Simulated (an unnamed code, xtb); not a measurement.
GFN2-xTB against PBE0-D3(BJ) for Ge2(CH3)2, multiplicity 1. Each level is taken at its own relaxed geometries (xtb for GFN2-xTB; the unnamed code for the rest; where no basis is named, def2-TZVP; DFT functionals carry a dispersion term only where D3 is named).

The structure compared is the lowest at PBE0-D3(BJ) among those that both levels reach and that pass the checks made (modes over 15 cm⁻¹, clear bonding, no singlet with degenerate open orbitals and, where defined, T1 under 0.022 for singlets or 0.03 for open shells and <S²> within 0.1 of the pure value). Its geometry at PBE0-D3(BJ):

```xyz
10

Ge     0.0031     0.0964     0.8125
Ge     0.0114     0.3820     3.0930
C      1.5957    -0.1351    -0.3157
H      2.5066    -0.1146     0.2812
H      1.5356    -1.0912    -0.8393
H      1.6379     0.6666    -1.0556
C     -1.5981     0.0439    -0.3260
H     -1.5434     0.8420    -1.0689
H     -1.6446    -0.9151    -0.8457
H     -2.5045     0.1711     0.2646
```
Charge 0, spin multiplicity 1.

At GFN2-xTB another end ([CH3][Ge]#[Ge][CH3]; C2) lies 15.5 kcal/mol lower (xTB's electronic state there is unchecked); it is left out because it fails a check (not a proven minimum).

| quantity | GFN2-xTB | PBE0-D3(BJ) | GFN2-xTB − PBE0-D3(BJ) |
|---|---|---|---|
| Cs saddle (mode on H atoms) above the C2v minimum (kcal/mol) | 0.8 | 0.8 | 0.0 |
| mean C–Ge bond (Å) | 2.015 | 1.965 | +0.049 |
| mean C–H bond (Å) | 1.087 | 1.091 | -0.004 |
| mean Ge–Ge bond (Å) | 2.289 | 2.298 | -0.010 |
| highest mode (cm⁻¹) | 3014 | 3165 | -150 |
| harmonic zero-point energy (kcal/mol) | 44.71 | 45.96 | -1.25 |

Energy differences are electronic, without zero-point terms. The ab initio and DFT runs are restricted. Only some starts were tried; other isomers or loose complexes may lie lower. Modes are matched by rank, not by symmetry. 

PBE0-D3(BJ) is itself an approximate functional, so these are differences between two approximations. Differences are taken before rounding.
Bonds are judged by distance (1.2 times the sum of covalent radii, 1.32 for bridging hydrogen, 1.5 where pieces are held stiffly; atoms across a flat four-ring of two O, N, S or halogen bridges, and doubly bridged s-block atoms, are not joined).
